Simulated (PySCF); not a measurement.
Calculation: B3LYP-D3(BJ)/def2-TZVP (PySCF). Isolated molecules, 0 K electronic values unless said otherwise. One relaxed conformer stands for a flexible species; it need not be the lowest. B3LYP has the VWN-RPA correlation part, as in Gaussian. 

Reference species (SMILES): `OCCC` (C–C–C–O torsion -178°, C–C–O–H torsion -59°) (neutral, multiplicity 1).

The HOMO comes out as -7.53 eV and the HOMO–LUMO gap is 8.24 eV.

Changed species: `C(C)(O)C` (C–C–O–H torsion 178°).

Q: What does the change do to the HOMO and HOMO–LUMO gap?

A: the HOMO stays essentially unchanged; the HOMO–LUMO gap decreases by 0.11 eV, to 8.13 eV.
